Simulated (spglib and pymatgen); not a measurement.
KAs$_{4}$ClO$_{6}$: a form to analyse

Space group P6/mmm (No. 191); a = b = 5.2533 Å, c = 8.9458 Å, α = β = 90.00°, γ = 120.00°

| atom | site | symmetry | x | y | z |
|---|---|---|---|---|---|
| K | 1b | 6/mmm | 0.0000 | 0.0000 | 0.5000 |
| As | 4h | 3m. | 0.3333 | 0.6667 | 0.2044 |
| Cl | 1a | 6/mmm | 0.0000 | 0.0000 | 0.0000 |
| O | 6i | 2mm | 0.5000 | 0.5000 | 0.3142 |

Question: List the strongest reflections for neutron radiation (λ = 1.5401 Å).

Answer: Simulated powder pattern, neutron, λ = 1.5401 Å (kinematic, ideal powder, no thermal factors, coherent scattering alone; the 30 strongest lines at most, above 1 %, up to 2θ = 90°):

```
2θ (°)  d (Å)  I/Imax (%)         hkl
------  -----  ----------  ----------
19.49   4.549          13  (1 0 -1 0)
19.83   4.473          34      (0002)
21.89   4.055         6.9  (1 0 -1 1)
27.94   3.190         100  (1 0 -1 2)
29.93   2.982         4.8      (0003)
34.10   2.627          26  (1 1 -2 0)
35.58   2.520          19  (1 1 -2 1)
39.57   2.275          31  (2 0 -2 0)
40.89   2.205         6.2  (2 0 -2 1)
45.99   1.971          24  (1 1 -2 3)
50.40   1.809          77  (2 0 -2 3)
53.77   1.703          18  (1 1 -2 4)
57.34   1.605          56  (2 1 -3 2)
61.03   1.516         9.5  (3 0 -3 0)
62.00   1.495         7.6  (3 0 -3 1)
62.19   1.491         7.4      (0006)
62.77   1.479          42  (1 1 -2 5)
66.40   1.406          32  (2 0 -2 5)
69.46   1.352          13  (3 0 -3 3)
71.80   1.313          54  (2 2 -4 0)
75.34   1.260          20  (2 2 -4 2)
75.69   1.255          11  (3 0 -3 4)
76.27   1.247          25  (2 0 -2 6)
78.71   1.214          36  (3 1 -4 2)
79.69   1.202         5.9  (2 2 -4 3)
83.46   1.157          29  (3 0 -3 5)
84.15   1.149         7.6  (1 1 -2 7)
85.23   1.137         9.8  (4 0 -4 0)
85.68   1.132         8.2  (2 2 -4 4)
87.44   1.114          13  (2 0 -2 7)
```

Structure: Materials Project mp-556233, relaxed with DFT. Analysis: spglib and pymatgen, 0.01 Å.
